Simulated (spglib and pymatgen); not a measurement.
```yaml
crystal:
  lattice:
    - [0.00000, 4.67790, 5.36559]
    - [2.96767, 0.00000, 5.36559]
    - [2.96767, 4.67790, 0.00000]
  atoms:
    - { symbol: Sm, position: [0.50000, 0.50000, 0.50000] }
    - { symbol: Sm, position: [0.75000, 0.75000, 0.75000] }
    - { symbol: B, position: [0.17932, 0.82068, 0.17932] }
    - { symbol: B, position: [0.82068, 0.17932, 0.82068] }
    - { symbol: B, position: [0.07068, 0.42932, 0.07068] }
    - { symbol: B, position: [0.42932, 0.07068, 0.42932] }
    - { symbol: Ir, position: [0.87117, 0.87117, 0.12883] }
    - { symbol: Ir, position: [0.12883, 0.12883, 0.87117] }
    - { symbol: Ir, position: [0.37883, 0.37883, 0.12117] }
    - { symbol: Ir, position: [0.12117, 0.12117, 0.37883] }
```

Q: Write the same structure as an XYZ file.

A: 
```xyz
10
Lattice="0.0000 4.6779 5.3656 2.9677 0.0000 5.3656 2.9677 4.6779 0.0000" Properties=species:S:1:pos:R:3 pbc="T T T"
Sm     2.9677     4.6779     5.3656
Sm     4.4515     7.0168     8.0484
B      2.9677     1.6777     5.3656
B      2.9677     7.6781     5.3656
B      1.4838     0.6613     2.6828
B      1.4838     4.0166     2.6828
Ir     2.9677     4.6779     9.3487
Ir     2.9677     4.6779     1.3825
Ir     1.4838     2.3389     4.0653
Ir     1.4838     2.3389     1.3003
```

The structure is the DFT-relaxed one (GGA, GGA+U or r2SCAN) of Materials Project entry mp-1079428. By spglib and pymatgen, symprec 0.01 Å.
